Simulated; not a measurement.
# Screening in RbSb4F13 (I4/m)

How strongly does RbSb4F13 (I4/m) screen? Routes: perturbation theory, a sum over states and the RPA step of G0W0.

Program: an electronic-structure code. Level of theory: linear response on PBE, plane waves, PAW. Results are calculated unless marked as measured.

This is a report of a sequence of runs, with most program output left out.

### 1. Set-up

Symmetry: I4/m, No. 87, tetragonal system. The conventional cell has a = 9.635 Å, b = 9.635 Å, c = 6.563 Å, α = 90.00°, β = 90.00°, γ = 90.00°. Rb has 10 F at 2.92 to 3.28 Å nearest. Sb has 3 F at 1.97 to 2.00 Å nearest. F has 4 Sb at 2.67 Å and 8 F at 2.71 Å and 2 Rb at 3.28 Å nearest. Nearest to F lie 1 Sb at 2.00 Å. F has 2 Sb at 1.97 to 2.90 Å and 1 Rb at 2.92 Å nearest. Farther neighbours and most contacts between anions are not listed.

Geometry: measured cell, ions relaxed with PBE. The runs that relaxed it are not among those shown. Spin-orbit coupling is left out unless a step names it.

### 2. Response to a homogeneous field

The response to a uniform field gives ε∞, a yardstick for the screening that GW builds on its mesh.

This step: dielectric response by perturbation theory, PBE, plane waves, PAW; PAW set soft_1.

Input file input.yaml:

```yaml
crystal:
  lattice:
    - [-4.8175, 4.8175, 3.2815]
    - [4.8175, -4.8175, 3.2815]
    - [4.8175, 4.8175, -3.2815]
  atoms:
    - { symbol: Rb, position: [0.5, 0.5, 0.0] }
    - { symbol: Sb, position: [0.0063970689, 0.2770921314, 0.2834892002] }
    - { symbol: Sb, position: [0.2770921314, 0.9936029311, 0.2706950625] }
    - { symbol: Sb, position: [0.9936029311, 0.7229078686, 0.7165107998] }
    - { symbol: Sb, position: [0.7229078686, 0.0063970689, 0.7293049375] }
    - { symbol: F, position: [0.0, 0.0, 0.0] }
    - { symbol: F, position: [0.5614796371, 0.8766087358, 0.4380883729] }
    - { symbol: F, position: [0.8766087358, 0.4385203629, 0.3151290987] }
    - { symbol: F, position: [0.4385203629, 0.1233912642, 0.5619116271] }
    - { symbol: F, position: [0.1233912642, 0.5614796371, 0.6848709013] }
    - { symbol: F, position: [0.4300990428, 0.3344864191, 0.3207384218] }
    - { symbol: F, position: [0.3344864191, 0.0137479972, 0.9043873762] }
    - { symbol: F, position: [0.0137479972, 0.109360621, 0.6792615782] }
    - { symbol: F, position: [0.109360621, 0.4300990428, 0.0956126238] }
    - { symbol: F, position: [0.5699009572, 0.6655135809, 0.6792615782] }
    - { symbol: F, position: [0.6655135809, 0.9862520028, 0.0956126238] }
    - { symbol: F, position: [0.9862520028, 0.890639379, 0.3207384218] }
    - { symbol: F, position: [0.890639379, 0.5699009572, 0.9043873762] }
kpoints:
  mp_grid: { grid: [4, 4, 4] }
hamiltonian:
  xc: pbe
  pseudopotentials: { kind: paw, paw: { folder: soft_1 } }
scf:
  occupations: { method: fixed }
dielectric: {}
```

The run is started by

```bash
dft run input.yaml --threads 2 --pin off --max-ram 92160MiB --backend cuda --events-out ev --progress --plain --runs-dir out --devices 1 --max-vram 13GiB
```

The job ended after 91 s (1 × NVIDIA H100 80GB HBM3 (shared by 6 runs) with 2 threads of AMD EPYC 7R13 (Zen 3), shared host; peak memory 3.6 GiB).

One over ε∞ averages 0.37, above the quarter of exact exchange in PBE0, which should therefore fall short.

High-frequency dielectric tensor:

```
2.75 0.00 0.00
0.00 2.75 0.00
0.00 0.00 2.52
```

Born effective charge (e), principal values of the symmetric part by kind of site:

```csv
atom,atoms with these values,low,middle,high,mean
Rb1,1,1.19,1.19,1.60,1.33
Sb2,4,2.73,3.09,4.15,3.32
F6,1,-2.02,-2.02,-0.60,-1.54
F7,4,-2.07,-0.71,-0.67,-1.15
F11,8,-1.67,-0.91,-0.60,-1.06
```

In full for Rb1:

```
 1.19 -0.09  0.00
 0.09  1.19  0.00
 0.00  0.00  1.60
```

### 3. Independent-particle spectrum

The independent-particle spectrum shows where the oscillator strength lies, before excitons and local fields.

This step: independent-particle optics on PBE, plane waves, PAW; PAW set soft_1.

Changes to input.yaml since step 2:

```diff
@@ -31,2 +31,4 @@
   occupations: { method: fixed }
-dielectric: {}
+  n_extra_bands: 208
+output:
+  optics: { e_range: [0, 25], de: 0.1, sigma: 0.2 }
```

It took 54 s on 1 × NVIDIA H100 80GB HBM3 (shared by 6 runs) with 2 threads; peak memory 3.6 GiB; 57 s of CPU time.

This step gave:

```
ε∞ without local fields (xx, yy, zz)                                   : 3.072, 3.072, 3.077
electrons in the f-sum (xx, yy, zz)                                    : 110.3, 110.3, 110.2
bands in the explicit sum (the static value is completed to all bands) : 288
```

The sum gives ε∞ = 3.07 and 3.08 without local fields.

The ε₂ has structure finer than the step of the table below, so its rows give means over 1 eV, whole bins alone (the curve runs from 0 to 25 eV). Peaks (eV: height): xx=yy 5.3: 4.23, 6.3: 4.17, 17.3: 1.83, 18.2: 2.08; zz 5.7: 6.71, 6.6: 4.14, 8.5: 3.13, 11.5: 1.94, 18.6: 2.44.

Independent particles, no local fields, Gaussian width 0.2 eV. The ε₂ by photon energy; means over each step:

```csv
photon energy (eV),xx=yy,zz
4,3.6e-4,9.4e-6
5,1.99,1.08
6,3.20,4.47
7,2.82,2.53
8,2.82,2.27
9,2.38,2.47
10,1.54,1.46
11,0.847,1.10
12,0.518,0.999
13,0.942,1.14
14,1.07,1.13
15,1.09,1.28
16,1.07,1.03
17,1.57,0.982
18,1.66,2.04
19,1.33,1.54
20,0.975,0.781
21,0.885,0.679
22,0.684,0.587
23,0.550,0.543
24,0.483,0.508
```

The loss function has structure finer than the step of the table below, so its rows give means over 1 eV, whole bins alone (the curve runs from 0 to 25 eV). Peaks (eV: height): xx=yy 10.4: 0.836, 17.6: 0.526, 22.1: 1.08; zz 6.9: 0.380, 10.3: 1.17, 11.8: 0.735, 15.8: 0.509, 19.7: 1.20.

Independent particles, no local fields, Gaussian width 0.2 eV. The loss function by photon energy; means over each step:

```csv
photon energy (eV),xx=yy,zz
4,1.7e-5,0
5,0.0536,0.0162
6,0.146,0.173
7,0.234,0.313
8,0.276,0.222
9,0.377,0.380
10,0.645,0.660
11,0.707,0.301
12,0.329,0.510
13,0.258,0.328
14,0.371,0.412
15,0.354,0.414
16,0.342,0.480
17,0.345,0.324
18,0.426,0.327
19,0.748,0.712
20,0.799,1.12
21,0.902,1.02
22,1.04,0.910
23,0.951,0.846
24,0.832,0.829
```

Independent particles, no local fields, Gaussian width 0.2 eV. The ε₁ by photon energy:

```csv
photon energy (eV),xx=yy,zz
0,3.02,3.03
1,3.06,3.06
2,3.17,3.17
3,3.41,3.40
4,3.96,3.90
5,6.66,5.96
6,3.76,1.14
7,2.13,1.13
8,1.73,2.39
9,0.675,0.619
10,0.225,0.353
11,0.593,1.72
12,1.18,0.878
13,1.69,1.53
14,1.32,1.09
15,1.39,1.23
16,1.38,1.00
17,1.52,1.45
18,1.43,1.27
19,0.168,-0.169
20,0.568,0.317
21,0.443,0.456
22,0.410,0.569
23,0.522,0.592
24,0.583,0.587
25,0.676,0.659
```

### 4. RPA screening from the G0W0 run

G0W0 replaces the xc potential by the self-energy, built once from these orbitals. Only a window of levels is corrected, while the sums run over the empty bands that the input names. This step takes PAW set soft_1 files.

This step: G0W0 on PBE, plane waves, PAW; PAW set soft_1.

Changes to input.yaml since step 3:

```diff
@@ -31,4 +31,7 @@
   occupations: { method: fixed }
-  n_extra_bands: 208
-output:
-  optics: { e_range: [0, 25], de: 0.1, sigma: 0.2 }
+gw:
+  n_empty_bands: 1025
+  ecut_chi: 130.0
+  qp_bands: [v4, c4]
+  qp_kpoints: band_edges
+  screening: { model: contour_deformation }
```

The job ended after 5.2 min (1 × NVIDIA H100 80GB HBM3 (shared by 6 runs) with 2 threads; peak memory 5.4 GiB; 9.1 min of CPU time).

Numbers from this step:

- bands summed: 1105
- RPA ε∞ on this mesh (eigenvalues): 2.388, 2.631, 2.631
- plane waves in the screening matrix: 999
- G0W0 gap on the mesh: 7.321 eV
- k of the valence top: 0.25, 0.25, 0.25
- k of the conduction bottom: 0.25, 0.25, -0.25
- starting gap on the mesh: 4.755 eV
- least direct G0W0 gap on the computed points: 7.347 eV

The gap on the mesh goes from 4.76 eV to 7.32 eV, a correction of +2.57 eV. Between the two edge states, bare exchange in place of the xc potential would open the gap by 8.53 eV, and correlation takes back 5.97 eV.

Mean over the mesh in bins of 0.25 1/Å. Static inverse dielectric function, diagonal against length of q+G:

```csv
length of q+G (Å⁻¹),"static inverse dielectric function, diagonal"
0.28,0.405
0.50,0.430
0.77,0.472
1.02,0.519
1.26,0.569
1.51,0.621
1.75,0.668
2.00,0.713
2.25,0.755
2.51,0.791
2.75,0.822
3.00,0.848
3.25,0.870
3.50,0.889
3.75,0.904
4.01,0.917
4.26,0.929
4.50,0.939
4.75,0.947
5.00,0.955
5.25,0.962
5.50,0.968
5.73,0.973
```

### 5. The values together

Times are wall times on 1 × NVIDIA H100 80GB HBM3 (shared by 6 runs) with 2 threads of AMD EPYC 7R13 (Zen 3), shared host, good to a factor of about two.

```csv
method,mesh,"ε∞, low",middle,high,mean,time
perturbation theory (local fields and xc kernel),4×4×4,2.52,2.75,2.75,2.67,91 s
sum over states (no local fields),4×4×4,3.07,3.07,3.08,3.07,54 s
"RPA with local fields, on the GW mesh",4×4×4,2.39,2.63,2.63,2.55,5.2 min
```

### 6. Outcome

| Item | Value |
| --- | --- |
| perturbation theory (local fields and xc kernel) | 2.52, 2.75, 2.75 |
| sum over states (no local fields) | 3.07, 3.07, 3.08 |
| RPA with local fields, on the GW mesh | 2.39, 2.63, 2.63 |

What this shows: Mean Born effective charge: Rb1 1.33, Sb2 3.32, F6 -1.54, F7 -1.15, F11 -1.06 e. The most distinct maxima of the ε₂ (xx=yy) lie at 5.3, 6.3, 17.3 and 18.2 eV, the highest at 5.3 eV. The most distinct maxima of the loss function (xx=yy) lie at 10.4, 17.6 and 22.1 eV, the highest at 22.1 eV. The sum without local fields gives 3.07 in the mean against 2.67 by perturbation theory; local fields lower ε∞ and the xc kernel gives part of it back, though the sum also carries the error of its own mesh. The RPA values on the 4×4×4 mesh average 0.95 times those of perturbation theory (means 2.55 and 2.67). Without the xc kernel RPA should lie a little lower, as the mean does. PBE usually puts the gap too low, which tends to raise ε∞. Ions are clamped, so the lattice part of the static constant is not in these numbers.

[Paths, hosts, dates, memory and timing lines, banners, echoed tables and standing remarks are left out of the program output.]

[Logs are printed without paths, hosts, clocks, repeated set-up lines and the standing remarks that a program may print on its own settings, such as how far it seeks lower states.]

[Runs of the session that timed out or met a known fault of the program may be left out.]

[Cells called generated may have been cut or substituted from an entry of the Crystallography Open Database or the Materials Project.]

[Hosts, paths, dates, database ids (printed as entryN), source tags and the programs' standing remarks are cut or masked in the printed files.]
